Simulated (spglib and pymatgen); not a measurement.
Simulated powder pattern, Co Kα, λ = 1.79026 Å (kinematic, ideal powder, no thermal factors, no anomalous dispersion; the 14 strongest lines at most, above 1 %, up to 2θ = 90°):

| 2θ (°) | I/Imax (%) |
|---|---|
| 21.16 | 5.1 |
| 34.25 | 22 |
| 40.61 | 48 |
| 43.08 | 100 |
| 51.37 | 29 |
| 56.16 | 40 |
| 69.23 | 21 |
| 72.17 | 8.3 |
| 77.30 | 9.0 |
| 78.99 | 20 |
| 87.91 | 30 |
| 88.99 | 11 |

**Question.** Which structure gives this pattern?
(A) LaB2Ir3, P6/mmm (No. 191), a = b = 5.6298 Å, c = 3.0395 Å, α = β = 90.00°, γ = 120.00°
(B) LaGe2Ir3, P6/mmm (No. 191), a = b = 5.6942 Å, c = 3.8558 Å, α = β = 90.00°, γ = 120.00°
(C) La(BC)2, P4/mbm (No. 127), a = b = 5.3906 Å, c = 3.9903 Å, α = β = γ = 90.00°
(D) LaAsIr, I4₁md (No. 109), a = b = 4.2158 Å, c = 14.9591 Å, α = β = γ = 90.00°

**Answer.** A, LaB2Ir3, P6/mmm (No. 191), a = b = 5.6298 Å, c = 3.0395 Å, α = β = 90.00°, γ = 120.00°

Other candidates: La(BC)2, DFT-relaxed, Materials Project mp-10852; LaAsIr, DFT-relaxed, Materials Project mp-1071028; LaGe2Ir3, DFT-relaxed, Materials Project mp-1018746.

Coordinates from mp-10112 of the Materials Project (computed, not measured). Analysis: spglib and pymatgen, 0.01 Å.
